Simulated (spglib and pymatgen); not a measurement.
Space group Cmcm (No. 63); a = 5.411 Å, b = 14.692 Å, c = 7.148 Å, α = β = γ = 90.00°

```
atom  site  symmetry       x       y       z
----  ----  --------  ------  ------  ------
Sr      4c       m2m  0.0000  0.1988  0.2500
Ti      4c       m2m  0.0000  0.1090  0.7500
Si      8f       m..  0.0000  0.6084  0.0250
O       4c       m2m  0.0000  0.6386  0.2500
O       4c       m2m  0.0000  0.0052  0.2500
O      16h         1  0.2498  0.3465  0.0616
O       4b     2/m..  0.0000  0.5000  0.0000
```

Problem. Expand the sites to the full conventional cell.

Solution. 44 atoms, in fractional coordinates:

```tsv
atom	x	y	z
Sr	0.0000	0.1988	0.2500
Sr	0.0000	0.8012	0.7500
Sr	0.5000	0.3012	0.7500
Sr	0.5000	0.6988	0.2500
Ti	0.0000	0.1090	0.7500
Ti	0.0000	0.8910	0.2500
Ti	0.5000	0.3910	0.2500
Ti	0.5000	0.6090	0.7500
Si	0.0000	0.3916	0.5250
Si	0.0000	0.3916	0.9750
Si	0.0000	0.6084	0.0250
Si	0.0000	0.6084	0.4750
Si	0.5000	0.1084	0.0250
Si	0.5000	0.1084	0.4750
Si	0.5000	0.8916	0.5250
Si	0.5000	0.8916	0.9750
O	0.0000	0.3614	0.7500
O	0.0000	0.6386	0.2500
O	0.5000	0.1386	0.2500
O	0.5000	0.8614	0.7500
O	0.0000	0.0052	0.2500
O	0.0000	0.9948	0.7500
O	0.5000	0.4948	0.7500
O	0.5000	0.5052	0.2500
O	0.2498	0.3465	0.0616
O	0.2498	0.3465	0.4384
O	0.2498	0.6535	0.5616
O	0.2498	0.6535	0.9384
O	0.2502	0.1535	0.5616
O	0.2502	0.1535	0.9384
O	0.2502	0.8465	0.0616
O	0.2502	0.8465	0.4384
O	0.7498	0.1535	0.5616
O	0.7498	0.1535	0.9384
O	0.7498	0.8465	0.0616
O	0.7498	0.8465	0.4384
O	0.7502	0.3465	0.0616
O	0.7502	0.3465	0.4384
O	0.7502	0.6535	0.5616
O	0.7502	0.6535	0.9384
O	0.0000	0.5000	0.0000
O	0.0000	0.5000	0.5000
O	0.5000	0.0000	0.0000
O	0.5000	0.0000	0.5000
```

The structure is the DFT-relaxed one (GGA, GGA+U or r2SCAN) of Materials Project entry mp-559208. By spglib and pymatgen, symprec 0.01 Å.
